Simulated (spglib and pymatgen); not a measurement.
## CuPt7: a form to analyse

```
CELL_PARAMETERS angstrom
      0.00000     3.90640     3.90640
      3.90640     0.00000     3.90640
      3.90640     3.90640     0.00000
ATOMIC_POSITIONS crystal
  Cu 0.50000 0.50000 0.50000
  Pt 0.00000 0.00000 0.00000
  Pt 0.00000 0.50000 0.00000
  Pt 0.50000 0.00000 0.00000
  Pt 0.50000 0.00000 0.50000
  Pt 0.00000 0.50000 0.50000
  Pt 0.00000 0.00000 0.50000
  Pt 0.50000 0.50000 0.00000
```

Q: Convert this structure to an XYZ file.

A: 
```xyz
8
Lattice="0.0000 3.9064 3.9064 3.9064 0.0000 3.9064 3.9064 3.9064 0.0000" Properties=species:S:1:pos:R:3 pbc="T T T"
Cu     3.9064     3.9064     3.9064
Pt     0.0000     0.0000     0.0000
Pt     1.9532     0.0000     1.9532
Pt     0.0000     1.9532     1.9532
Pt     1.9532     3.9064     1.9532
Pt     3.9064     1.9532     1.9532
Pt     1.9532     1.9532     0.0000
Pt     1.9532     1.9532     3.9064
```

Structure: Materials Project mp-12608, relaxed with DFT. (spglib and pymatgen; tolerance 0.01 Å.)
